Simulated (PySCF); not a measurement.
Gas-phase reaction: SnF₄ + 2 H → SnH₂F₂ + 2 F

Energies from PySCF, thermal terms from the rigid-rotor harmonic-oscillator model, ideal gas at 1 bar. † marks an energy on the PBE0/def2-TZVP geometry and frequencies. CCSD(T) freezes the core. Open shells (unrestricted): H (multiplicity 2), F (multiplicity 2); the rest are closed-shell singlets. Spin-orbit splitting is ignored; it lowers the true energy and changes the entropy of F. B3LYP is the form with VWN-RPA correlation. Sn: scalar-relativistic def2 core potential, no spin-orbit coupling. SnH₂F₂: computed as isolated molecules; such fragments, hydroxides, amides, oligomers or adducts are transient or little studied in the gas. CCSD(T) isn't extrapolated to the basis-set limit.

PBE0/def2-QZVP† gives ΔH°(298 K) = 308 kJ.

Task: What do CCSD(T)/def2-SVP†, B3LYP/def2-TZVP†, PBE/def2-TZVP† give?

Result: CCSD(T)/def2-SVP†: 257 kJ; B3LYP/def2-TZVP†: 286 kJ; PBE/def2-TZVP†: 356 kJ. For scale, ΔH°(298 K) is 308 kJ at this level, 305 kJ at ωB97M-V/def2-TZVP†, and runs from 85 to 427 kJ over the 18 levels computed.
